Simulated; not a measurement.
# Sr2C (model cell, started as cuprite): following an unstable mode, part 2 of 2

Aim: this structure of Sr2C (model cell, started as cuprite) is to be tested for unstable modes, and one is followed downhill.

DFT PBE, scalar-relativistic, plane waves, PAW.

So far. Step 4 (The mode frozen in, largest atomic shift 0.45 Å): The run ends at a pressure of -1.12 GPa, with forces up to 1.2 eV/Å. Step 5 (Energy along the mode, all amplitudes (two of the runs …): The lowest of the steps tried is at 0.45 Å, 17.6 meV/atom below the parent; the bottom of the well need not coincide with a step.

The structure was built from a prototype and need not be the compound's stable phase.

## 6. Relaxing from the distorted cell

Starting from the lowest point found, all atoms and the cell are let go, so that strain and other modes of the same symmetry can join in.

Input file input.yaml:

```yaml
crystal:
  lattice:
    - [5.9912354486, 0.0, 0.0]
    - [0.0, 5.9912354486, 0.0]
    - [0.0, 0.0, 5.9912354486]
  atoms:
    - { symbol: C, position: [-0.0433646154, -0.0433646154, 0.0433646154] }
    - { symbol: C, position: [0.4566353846, 0.4566353846, 0.5433646154] }
    - { symbol: Sr, position: [0.2529722232, 0.2529722232, 0.2172297509] }
    - { symbol: Sr, position: [0.7231741973, 0.7231741973, 0.2768258027] }
    - { symbol: Sr, position: [0.7827702491, 0.2529722232, 0.7470277768] }
    - { symbol: Sr, position: [0.2529722232, 0.7827702491, 0.7470277768] }
kpoints:
  mp_grid: { grid: [6, 6, 6] }
hamiltonian:
  xc: pbe
scf:
  occupations: { method: methfessel_paxton, width: 0.15 }
output:
  forces: true
  stress: true
  eigenvalues: true
relax:
  adjacent_minimum: "off"
  f_tol: 0.002
  max_steps: 120
  cell: { stress_tol: 0.03 }
```

Started as:

```
dft run input.yaml --threads 8 --pin off --max-ram 14336MiB --backend cpu --events-out ev --progress --plain --runs-dir out
```

Numbers of over 12 decimals in the logs are rounded to 6 here.

Output:

```text
[...]
Crystal: 6 atoms, lattice volume = 215.055 Å³
Basis set: ecut = 420 eV, 4169 PW (Γ), exchange–correlation on 90×90×90 points (8 copies of the dense FFT grid, shifted against one another)
Bands: 30, of which v1, the nominal top of the filled ones, is band 24 counted from 1 (23 counted from 0)
Symmetry: 6 space group operations
[...]
k-points: 32 of 216 (time reversal used)
[...]
SCF iter   1: F=—  HF=-14673.661787 eV  |F-HF|=—  |Δ(HF+E_count)|=         —  Δρ=4.88e-3  dr2=1.43e-1  ethr=1.77e-3  ⟨swp⟩=9.7  Hψ=5625  notcnv=0
[...]
SCF iter   8: F=-14673.646817 eV  HF=-14673.646817 eV  |F-HF|=1.69e-10  |Δ(HF+E_count)|=   6.22e-8  S|Δr|=    0.00e0  Δρ=1.69e-6  dr2=1.30e-8  ethr=2.08e-10  ⟨swp⟩=10.4  Hψ=5140  notcnv=0
SCF 1 converged in 8 iterations: F = -14673.646817 eV  dr2 = 1.30e-8
[...]
relax step   1: F+E_penalty+E_count = -14673.64681701 eV  Δ(F+E_penalty+E_count) = +0.000e0 eV  max|allowed force component| = 6.949e-1 eV/Å  Δτ_max = 0.0000 Å  P = -1.117 GPa  Ω = 215.055 Å³  (8 SCF iters, dr2 threshold 1.00e-7 eV, accepted)
Crystal: 6 atoms, lattice volume = 202.643 Å³
Basis set: ecut = 420 eV, 3905 PW (Γ), exchange–correlation on 90×90×90 points (8 copies of the dense FFT grid, shifted against one another)
[...]
iter 1 solved again at ethr=4.88e-4 eV; its pass at ethr=3.10e-3 eV (dr2=2.34e-1 eV) is discarded
SCF iter   1: F=—  HF=-14673.912292 eV  |F-HF|=—  |Δ(HF+E_count)|=         —  Δρ=7.80e-3  dr2=2.65e-1  ethr=4.88e-4  ⟨swp⟩=1.1  Hψ=5566  notcnv=0
eigensolver tolerance schedule calibrated: the retry pair's looser diagonalisation under-reported the residual by θ = 0.12 (0.15/decade); ethr = c·dr2/N_el runs at the constant in force after the calibration composes with the one it found (an armed cap, an earlier calibration), c = 4.7e-2
[...]
SCF iter   2: F=—  HF=-14673.884722 eV  |F-HF|=—  |Δ(HF+E_count)|=   2.76e-2  S|Δr|=    0.00e0  Δρ=4.12e-3  dr2=8.89e-2  ethr=2.60e-4  ⟨swp⟩=2.0  Hψ=1071  notcnv=0
[...]
SCF iter   7: F=-14673.868471 eV  HF=-14673.868471 eV  |F-HF|=9.69e-8  |Δ(HF+E_count)|=   6.25e-7  S|Δr|=    0.00e0  Δρ=7.51e-6  dr2=3.41e-7  ethr=5.88e-10  ⟨swp⟩=9.6  Hψ=5352  notcnv=0
SCF 2 converged in 7 iterations: F = -14673.868471 eV  dr2 = 3.41e-7
relax step   2: F+E_penalty+E_count = -14673.86847094 eV  Δ(F+E_penalty+E_count) = -2.217e-1 eV  max|allowed force component| = 3.459e-1 eV/Å  Δτ_max = 0.1968 Å  P = -0.133 GPa  Ω = 202.643 Å³  energy of the carried Pulay correction = +3.636e-3 eV  (7 SCF iters, dr2 threshold 6.00e-7 eV, accepted)
Crystal: 6 atoms, lattice volume = 196.174 Å³
Basis set: ecut = 420 eV, 3851 PW (Γ), exchange–correlation on 90×90×90 points (8 copies of the dense FFT grid, shifted against one another)
[...]
SCF iter   7: F=-14674.029470 eV  HF=-14674.029470 eV  |F-HF|=7.27e-8  |Δ(HF+E_count)|=   7.28e-7  S|Δr|=    0.00e0  Δρ=9.67e-6  dr2=4.19e-7  ethr=1.25e-9  ⟨swp⟩=8.6  Hψ=5310  notcnv=0
SCF 3 converged in 7 iterations: F = -14674.029470 eV  dr2 = 4.19e-7
relax step   3: F+E_penalty+E_count = -14674.02947010 eV  Δ(F+E_penalty+E_count) = -1.610e-1 eV  max|allowed force component| = 2.349e-1 eV/Å  Δτ_max = 0.1954 Å  P = -0.540 GPa  Ω = 196.174 Å³  energy of the carried Pulay correction = +5.619e-3 eV  (7 SCF iters, dr2 threshold 6.00e-7 eV, accepted)
[... from here on, the SCF cycles and remarks between the steps are left out ...]
relax step   4: F+E_penalty+E_count = -14674.14004667 eV  Δ(F+E_penalty+E_count) = -1.106e-1 eV  max|allowed force component| = 1.804e-1 eV/Å  Δτ_max = 0.1945 Å  P = -0.344 GPa  Ω = 189.134 Å³  energy of the carried Pulay correction = +7.849e-3 eV  (7 SCF iters, dr2 threshold 6.00e-7 eV, accepted)
relax step   5: F+E_penalty+E_count = -14674.20049924 eV  Δ(F+E_penalty+E_count) = -6.045e-2 eV  max|allowed force component| = 9.648e-2 eV/Å  Δτ_max = 0.1957 Å  P = -0.086 GPa  Ω = 184.715 Å³  energy of the carried Pulay correction = +9.289e-3 eV  (7 SCF iters, dr2 threshold 6.00e-7 eV, accepted)
relax step   6: F+E_penalty+E_count = -14674.23670374 eV  Δ(F+E_penalty+E_count) = -3.620e-2 eV  max|allowed force component| = 1.368e-1 eV/Å  Δτ_max = 0.1963 Å  P = +0.117 GPa  Ω = 182.245 Å³  energy of the carried Pulay correction = +1.011e-2 eV  (7 SCF iters, dr2 threshold 6.00e-7 eV, accepted)
relax step   7: F+E_penalty+E_count = -14674.28964459 eV  Δ(F+E_penalty+E_count) = -5.294e-2 eV  max|allowed force component| = 1.857e-1 eV/Å  Δτ_max = 0.2000 Å  P = +0.226 GPa  Ω = 183.459 Å³  energy of the carried Pulay correction = +9.704e-3 eV  (7 SCF iters, dr2 threshold 6.00e-7 eV, accepted)
relax step   8: F+E_penalty+E_count = -14674.29464648 eV  Δ(F+E_penalty+E_count) = -5.002e-3 eV  max|allowed force component| = 6.036e-2 eV/Å  Δτ_max = 0.0603 Å  P = +0.032 GPa  Ω = 184.734 Å³  energy of the carried Pulay correction = +9.283e-3 eV  (6 SCF iters, dr2 threshold 6.00e-7 eV, accepted)
relax step   9: F+E_penalty+E_count = -14674.29611090 eV  Δ(F+E_penalty+E_count) = -1.464e-3 eV  max|allowed force component| = 1.301e-2 eV/Å  Δτ_max = 0.0591 Å  P = -0.078 GPa  Ω = 184.687 Å³  energy of the carried Pulay correction = +9.298e-3 eV  (6 SCF iters, dr2 threshold 2.28e-7 eV, accepted)
relax step  10: F+E_penalty+E_count = -14674.29664019 eV  Δ(F+E_penalty+E_count) = -5.293e-4 eV  max|allowed force component| = 9.208e-3 eV/Å  Δτ_max = 0.0183 Å  P = +0.118 GPa  Ω = 183.205 Å³  energy of the carried Pulay correction = +9.788e-3 eV  (7 SCF iters, dr2 threshold 2.01e-8 eV, accepted)
relax step  11: F+E_penalty+E_count = -14674.29668945 eV  Δ(F+E_penalty+E_count) = -4.925e-5 eV  max|allowed force component| = 2.219e-3 eV/Å  Δτ_max = 0.0044 Å  P = -0.001 GPa  Ω = 184.109 Å³  energy of the carried Pulay correction = +9.489e-3 eV  (6 SCF iters, dr2 threshold 5.85e-8 eV, accepted)
relax step  12: F+E_penalty+E_count = -14674.29668070 eV  Δ(F+E_penalty+E_count) = +8.749e-6 eV  max|allowed force component| = 1.305e-3 eV/Å  Δτ_max = 0.0010 Å  P = +0.003 GPa  Ω = 184.139 Å³  energy of the carried Pulay correction = +9.479e-3 eV  (6 SCF iters, dr2 threshold 3.08e-10 eV, accepted)
relax step  13: F+E_penalty+E_count = -14674.29200708 eV  Δ(F+E_penalty+E_count) = +4.674e-3 eV  max|allowed force component| = 1.345e-3 eV/Å  Δτ_max = 0.0000 Å  P = -0.037 GPa  Ω = 184.139 Å³  stress off target by 3.91e-2 GPa  SCF on the basis re-selected at this cell (its energy is not comparable with the rows above)  (6 SCF iters)
relax step  14: F+E_penalty+E_count = -14674.29217134 eV  Δ(F+E_penalty+E_count) = -1.643e-4 eV  max|allowed force component| = 5.524e-4 eV/Å  Δτ_max = 0.0023 Å  P = -0.001 GPa  Ω = 183.792 Å³  energy of the carried Pulay correction = +1.174e-4 eV  (7 SCF iters, dr2 threshold 3.83e-9 eV, accepted)
[...]
SCF iter   1: F=—  HF=-14674.292040 eV  |F-HF|=—  |Δ(HF+E_count)|=         —  Δρ=4.47e-6  dr2=1.27e-8  ethr=1.27e-6  ⟨swp⟩=3.4  Hψ=7996  notcnv=0
eigensolver tolerance schedule: the retry pair's looser diagonalisation over-reported the residual by 48140.12 of it (diagonalisation noise at an unbounded share of the residual, at the tolerance the schedule requests for it); recorded, not acted on — ethr = c·dr2/N_el stays at c = 1.0e-1
[...]
SCF iter   2: F=—  HF=-14674.292043 eV  |F-HF|=—  |Δ(HF+E_count)|=   3.21e-6  S|Δr|=    0.00e0  Δρ=2.88e-6  dr2=1.16e-8  ethr=2.64e-11  ⟨swp⟩=4.7  Hψ=2882  notcnv=0
[...]
SCF iter   6: F=-14674.292043 eV  HF=-14674.292043 eV  |F-HF|=5.46e-12  |Δ(HF+E_count)|=  1.09e-11  S|Δr|=    0.00e0  Δρ=2.71e-8  dr2=1.86e-12  ethr=1.00e-12  ⟨swp⟩=5.4  Hψ=5028  notcnv=0
SCF 15 converged in 6 iterations: F = -14674.292043 eV  dr2 = 1.86e-12
relax step  15: F+E_penalty+E_count = -14674.29204293 eV  Δ(F+E_penalty+E_count) = +1.284e-4 eV  max|allowed force component| = 5.629e-4 eV/Å  Δτ_max = 0.0000 Å  P = -0.002 GPa  Ω = 183.792 Å³  stress off target by 4.71e-3 GPa  SCF on the basis re-selected at this cell (its energy is not comparable with the rows above)  (6 SCF iters)
[...]
SCF converged after 6 iterations
[...]
Free energy (F): -14674.292043 eV
[...]
Internal energy: -14674.297736 eV  (E = F + TS)
E sigma→0 (E₀):  -14674.293466 eV
Entropy (-TS):   0.005693 eV (0.949 meV/atom)
Fermi energy:    6.401660 eV
[...]
--- Forces (eV/Å), atoms counted from 1 ---
  atom   1  C     -0.00056286    -0.00056286     0.00056286
  atom   2  C     -0.00009092    -0.00009092     0.00009092
  atom   3  Sr     0.00028696     0.00028696     0.00011914
  atom   4  Sr     0.00019910     0.00019910    -0.00019910
  atom   5  Sr    -0.00011914     0.00028696    -0.00028696
  atom   6  Sr     0.00028696    -0.00011914    -0.00028696
  max |Σ_I F_I| component: 1.01e-7 eV/Å
--- Stress (GPa, compression-positive) ---
       -0.001996      -0.001359       0.001359
       -0.001359      -0.001996       0.001359
        0.001359       0.001359      -0.001996
  P = ⅓ Tr σ = -0.0020 GPa (-0.020 kbar)
--- Band table (eV; the first three rows and the last of 32) ---
  k-point 0: bands = [... 20 lower, 5.0544, 6.0090, 6.0949, 6.3127, 6.3127, 7.4688, 7.4688, 8.6049, ... 2 higher]
  k-point 1: bands = [... 20 lower, 5.1775, 5.9019, 6.0594, 6.2662, 6.4040, 7.5098, 7.5637, 8.4915, ... 2 higher]
  k-point 2: bands = [... 20 lower, 5.3957, 5.7040, 6.1083, 6.1837, 6.6031, 7.5106, 7.7821, 8.2584, ... 2 higher]
  k-point 31: bands = [... 20 lower, 4.7911, 5.7883, 5.7883, 6.0549, 6.6920, 7.8871, 7.8871, 8.1505, ... 2 higher]
--- Relaxed structure (13 steps of the walk, 13 accepted, 2 SCFs on fresh bases) ---
  F+E_penalty+E_count = -14674.29204293 eV   max|allowed force component| = 5.629e-4 eV/Å   (the final SCF, on the basis selected at the relaxed cell)
  cell:  # Å, volume = 183.7917 Å³
    - [5.687132, 0.094249, -0.094249]
    - [0.094249, 5.687132, -0.094249]
    - [-0.094249, -0.094249, 5.687132]
  atoms:
    - { symbol: C, position: [-0.022300, -0.022300, 0.022300] }
    - { symbol: C, position: [0.341088, 0.341088, 0.658912] }
    - { symbol: Sr, position: [0.276422, 0.276422, 0.186359] }
    - { symbol: Sr, position: [0.739886, 0.739886, 0.260114] }
    - { symbol: Sr, position: [0.813641, 0.276422, 0.723578] }
    - { symbol: Sr, position: [0.276422, 0.813641, 0.723578] }
```

Wall time 44 s (8 threads of Arm Neoverse V1, shared host); peak memory 0.72 GiB; 5.4 min of CPU time.

The steps of the relaxation:

| step | energy less that of the first step (eV) | largest force component (eV/Å) | pressure (GPa) | volume (Å³) |
| --- | --- | --- | --- | --- |
| 1 | 0.0000 | 0.6949 | -1.12 | 215.05 |
| 2 | -0.2217 | 0.3459 | -0.13 | 202.64 |
| 3 | -0.3827 | 0.2349 | -0.54 | 196.17 |
| 4 | -0.4932 | 0.1804 | -0.34 | 189.13 |
| 5 | -0.5537 | 0.0965 | -0.09 | 184.72 |
| 6 | -0.5899 | 0.1368 | 0.12 | 182.25 |
| 7 | -0.6428 | 0.1857 | 0.23 | 183.46 |
| 8 | -0.6478 | 0.0604 | 0.03 | 184.73 |
| 9 | -0.6493 | 0.0130 | -0.08 | 184.69 |
| 10 | -0.6498 | 0.0092 | 0.12 | 183.21 |
| 11 | -0.6499 | 0.0022 | 0.00 | 184.11 |
| 12 | -0.6499 | 0.0013 | 0.00 | 184.14 |
| 13* | -0.6452 | 0.0013 | -0.04 | 184.14 |
| 14 | -0.6454 | 0.0006 | 0.00 | 183.79 |
| 15* | -0.6452 | 0.0006 | 0.00 | 183.79 |

Relaxation steps marked * repeat the geometry before them on a plane-wave basis chosen anew for their cell, so energy and pressure can jump there.

The run keeps the 6 symmetry operations that it works with, so distortions that break them were not tested.

| conventional cell, symmetrised | before | after | change |
| --- | --- | --- | --- |
| a (Å) | 8.473 | 7.910 | -6.6 % |
| b (Å) | 8.473 | 7.910 | -6.6 % |
| c (Å) | 10.377 | 10.177 | -1.9 % |
| volume (Å³/atom) | 35.84 | 30.63 | -14.5 % |

The atoms that moved most (Å, as changes of fractional coordinates times the final cell):

| atom | dx | dy | dz | length |
| --- | --- | --- | --- | --- |
| C2 | -0.679 | -0.679 | 0.679 | 1.176 |
| Sr6 | 0.138 | 0.180 | -0.138 | 0.266 |
| Sr5 | 0.180 | 0.138 | -0.138 | 0.266 |
| Sr3 | 0.138 | 0.138 | -0.180 | 0.266 |
| C1 | 0.124 | 0.124 | -0.124 | 0.214 |
| Sr4 | 0.098 | 0.098 | -0.098 | 0.170 |

This step gave:

| Quantity | Value |
| --- | --- |
| pressure | -0.001996 GPa |
| volume per atom | 30.63 Å³ |

The distorted start has space group R3m; the relaxation ends in R3m.

## 7. The new phase in its own primitive cell

The relaxed structure is symmetrised, reduced to its primitive cell and relaxed tightly, as its phonons need.

input.yaml, the sections that differ from step 6:

```yaml
crystal:
  lattice:
    - [3.9547655476, 2.2832849535, 3.3922967728]
    - [-3.9547655476, 2.2832849535, 3.3922967728]
    - [0.0, -4.566569907, 3.3922967728]
  atoms:
    - { symbol: C, position: [0.9777002028, 0.9777002028, 0.9777002028] }
    - { symbol: C, position: [0.3410882871, 0.3410882871, 0.3410882871] }
    - { symbol: Sr, position: [0.2764224159, 0.8136405264, 0.2764224159] }
    - { symbol: Sr, position: [0.7398858139, 0.7398858139, 0.7398858139] }
    - { symbol: Sr, position: [0.8136405264, 0.2764224159, 0.2764224159] }
    - { symbol: Sr, position: [0.2764224159, 0.2764224159, 0.8136405264] }
relax:
  adjacent_minimum: "off"
  f_tol: 0.001
  max_steps: 60
  cell: { stress_tol: 0.01 }
# kpoints, hamiltonian, scf, output: as in step 6
```

Output:

```text
[...]
Crystal: 6 atoms, lattice volume = 183.792 Å³
Basis set: ecut = 420 eV, 3593 PW (Γ), exchange–correlation on 80×80×80 points (8 copies of the dense FFT grid, shifted against one another)
Bands: 30, of which v1, the nominal top of the filled ones, is band 24 counted from 1 (23 counted from 0)
Symmetry: 6 space group operations
[...]
k-points: 32 of 216 (time reversal used)
[...]
- [-3.954766, 2.283285, 3.3922967728]
    - [0.0, -4.566570, 3.3922967728]
  atoms:
    - { symbol: C, position: [0.9777002028, 0.9777002028, 0.977700] }
    - { symbol: C, position: [0.341088, 0.341088, 0.3410882871] }
    - { symbol: Sr, position: [0.276422, 0.8136405264, 0.276422] }
    - { symbol: Sr, position: [0.739886, 0.739886, 0.7398858139] }
    - { symbol: Sr, position: [0.8136405264, 0.276422, 0.276422] }
    - { symbol: Sr, position: [0.2764224159, 0.2764224159, 0.8136405264] }
[key lines of the parts left out:]
SCF converged after 8 iterations
Free energy (F): -14674.292043 eV
Fermi energy:    6.401661 eV
P = ⅓ Tr σ = -0.0020 GPa (-0.020 kbar)
```

Elapsed: 6 s, on 8 threads; peak memory 0.61 GiB.

Little changed from the start: no atom moved by 0.005 Å and no cell edge by 0.1 %.

The largest force component left is 0.97 meV/Å and the pressure is -0.002 GPa, within the tolerances set. The cell now holds 30.63 Å³/atom.

## 8. Modes of the new phase

A relaxed structure may still be a saddle point, so its zone-centre modes are computed. No field response is asked, since the mesh shows no gap.

Changes to input.yaml since step 7:

```diff
@@ -19,9 +19,4 @@
 output:
-  forces: true
-  stress: true
   eigenvalues: true
-relax:
-  adjacent_minimum: "off"
-  f_tol: 0.001
-  max_steps: 60
-  cell: { stress_tol: 0.01 }
+phonons:
+  method: dfpt
```

Output:

```text
[...]
Crystal: 6 atoms, lattice volume = 183.792 Å³
Basis set: ecut = 420 eV, 3593 PW (Γ), exchange–correlation on 80×80×80 points (8 copies of the dense FFT grid, shifted against one another)
Bands: 30, of which v1, the nominal top of the filled ones, is band 24 counted from 1 (23 counted from 0)
Symmetry: 6 space group operations
k-points: 112 of 216 (irreducible under 1 space group operation, time reversal used)
[...]
SCF iter   1: F=—  HF=-14674.292738 eV  |F-HF|=—  |Δ(HF+E_count)|=         —  Δρ=4.39e-3  dr2=5.93e-2  ethr=1.77e-3  ⟨swp⟩=9.7  Hψ=18455  notcnv=0
[...]
SCF iter  11: F=-14674.292043 eV  HF=-14674.292043 eV  |F-HF|=3.64e-12  |Δ(HF+E_count)|=  3.64e-12  S|Δr|=    0.00e0  Δρ=4.00e-8  dr2=5.71e-12  ethr=1.00e-12  ⟨swp⟩=12.8  Hψ=20213  notcnv=0
SCF 1 converged in 11 iterations: F = -14674.292043 eV  dr2 = 5.71e-12
[...]
SCF converged after 11 iterations
[...]
Free energy (F): -14674.292043 eV
[...]
Internal energy: -14674.297736 eV  (E = F + TS)
E sigma→0 (E₀):  -14674.293466 eV
Entropy (-TS):   0.005693 eV (0.949 meV/atom)
Fermi energy:    6.401661 eV
[...]
--- Band table (eV; the first three rows and the last of 112) ---
  k-point 0: bands = [... 20 lower, 5.0544, 6.0090, 6.0949, 6.3127, 6.3127, 7.4688, 7.4688, 8.6049, ... 2 higher]
  k-point 1: bands = [... 20 lower, 5.1775, 5.9019, 6.0594, 6.2662, 6.4040, 7.5098, 7.5637, 8.4915, ... 2 higher]
  k-point 2: bands = [... 20 lower, 5.3957, 5.7040, 6.1083, 6.1837, 6.6031, 7.5106, 7.7821, 8.2584, ... 2 higher]
  k-point 111: bands = [... 20 lower, 4.7911, 5.7883, 5.7883, 6.0549, 6.6920, 7.8871, 7.8871, 8.1505, ... 2 higher]
[...]
k mesh reduced under 1 symmetry operation, with k and −k counted as one. Each operation leaves every solved perturbation unchanged. A smaller set is not used because it would not reduce the number of displacements times k-points to solve
  ASR residual: 3.665e-5 → 0.000e0 eV/Å²; symmetrization residual: 3.517e-5 eV/Å²
  ASR residual per site (eV/Å²): 2.77e-5 3.67e-5 5.64e-6 1.93e-5 5.64e-6 6.61e-6
[...]
```

The job ended after 85 s (8 threads; peak memory 2.1 GiB).

Numbers from this step:

```yaml
sum_rule_residual_before_enforcement: 3.67e-5 eV/Å²
point_group: 3m
highest_optical_mode_at_the_zone_centre_no_lo_to_term: 482.2 cm⁻¹
lowest_optical_zone_centre_mode: 27.29 cm⁻¹
```

Patterns of degenerate modes are one choice out of their space. Modes at Γ, with each element's share of the kinetic energy:

| mode | frequency (cm⁻¹) | symmetry | C % | Sr % |
| --- | --- | --- | --- | --- |
| 1 | 0.0 | acoustic | 6 | 94 |
| 2 | 0.0 | acoustic | 6 | 94 |
| 3 | 0.0 | acoustic | 6 | 94 |
| 4 | 27.3 | E | 16 | 84 |
| 5 | 27.3 | E | 16 | 84 |
| 6 | 81.0 | A2 | 0 | 100 |
| 7 | 87.5 | A1 | 10 | 90 |
| 8 | 87.8 | E | 3 | 97 |
| 9 | 87.8 | E | 3 | 97 |
| 10 | 127.6 | E | 0 | 100 |
| 11 | 127.6 | E | 0 | 100 |
| 12 | 153.9 | A1 | 27 | 73 |
| 13 | 182.3 | A1 | 62 | 38 |
| 14 | 242.5 | E | 87 | 13 |
| 15 | 242.5 | E | 87 | 13 |
| 16 | 283.7 | E | 87 | 13 |
| 17 | 283.7 | E | 87 | 13 |
| 18 | 482.2 | A1 | 94 | 6 |

Displacements in mode 4 (27.3 cm⁻¹), the largest set to 1:
```
C1  -1.00 -0.80  0.00
C2  -0.64 -0.51  0.00
Sr3 -0.07  0.39 -0.08
Sr4  0.66  0.53  0.00
Sr5 -0.62 -0.30  0.23
Sr6  0.25 -0.43 -0.15
```

Displacements in mode 18 (482.2 cm⁻¹), the largest set to 1:
```
C1   0.00  0.00  1.00
C2   0.00  0.00 -0.06
Sr3 -0.01  0.01 -0.01
Sr4  0.00  0.00 -0.09
Sr5  0.01  0.01 -0.01
Sr6  0.00 -0.02 -0.01
```

Before it was imposed, the acoustic sum rule was missed by 3.7e-5 eV/Å². Small misses are needed for a sound result but don't prove that mesh and cutoff are converged. The lowest optical mode is real, 27.3 cm⁻¹.

## 9. What came out

```yaml
unstable_mode_of_the_parent: q = (0, 0, 0), 92i cm⁻¹
depth_at_the_lowest_point_sampled: 17.6 meV/atom
largest_atomic_shift_at_that_point: 0.45 Å
space_group_reached_within_0p01_a: R3m
energy_gained_over_the_parent_first_relaxation_on_the_mesh_of_the_frozen_mode: 125 meV/atom
volume_per_atom_phase_reached: 30.6 Å³
lowest_optical_zone_centre_mode_phase_reached: 27.3 cm⁻¹
highest_optical_mode_at_the_zone_centre_no_lo_to_term_phase_reached: 482 cm⁻¹
```

Along this mode the structure falls into R3m, 125 meV/atom below the parent. At the parent's cell the well is 17.64 meV/atom deep on the steps tried, with its lowest point at a shift of 0.45 Å. Relaxing atoms and cell changes the gain by +107.47 meV/atom against the lowest step (energies at zero smearing). Most of the total comes from this relaxation. The new phase has no imaginary mode at the zone centre of its cell; other wavevectors were not checked. Of the 3 patterns followed to their end from this parent, this one ends 206 meV/atom above the lowest, P4_2/mnm. Each path keeps the symmetry of its pattern, so a lower phase may lie along a pattern not tried. With no gap, or one that is small against the smearing, the frequencies hang on the k mesh and the smearing, most of all near Kohn anomalies. The starting cell was built on a prototype and not taken from a measurement, so the phase need not exist.

[Logs are printed without paths, hosts, clocks, repeated set-up lines and the standing remarks that a program may print on its own settings, such as how far it seeks lower states.]

[Hosts, paths, dates, database ids (printed as entryN), source tags and the programs' standing remarks are cut or masked in the printed files.]
